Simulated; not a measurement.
Potential energy curve for SiC, triplet.

Levels of theory: CASSCF(8,8)/cc-pVDZ.

The active space was taken from AVAS on the full valence shells. The lowest solution found at each distance is kept, so the active orbitals can change their character along the curve. Natural occupation numbers of the active orbitals:

```csv
R / Å,occupations
1.27,1.99 1.95 1.94 1.01 1.00 0.05 0.05 0.02
1.37,1.99 1.94 1.94 1.01 0.99 0.06 0.05 0.02
1.46,1.98 1.94 1.93 1.01 0.99 0.08 0.05 0.02
1.56,1.98 1.94 1.91 1.01 0.98 0.09 0.06 0.02
1.58,1.98 1.94 1.91 1.01 0.98 0.09 0.06 0.02
1.68,1.98 1.94 1.89 1.02 0.98 0.11 0.06 0.02
1.71,1.98 1.94 1.89 1.02 0.98 0.12 0.06 0.02
1.78,1.98 1.93 1.87 1.02 0.97 0.13 0.06 0.03
1.81,1.98 1.93 1.86 1.02 0.97 0.14 0.07 0.03
1.87,1.98 1.93 1.85 1.02 0.97 0.16 0.07 0.03
1.95,1.98 1.93 1.83 1.02 0.96 0.18 0.07 0.04
2.10,1.97 1.93 1.78 1.01 0.96 0.23 0.08 0.04
```

The scan ran from 1.27 to 6.94 Å; beyond the distances shown full CI changes its symmetry label.
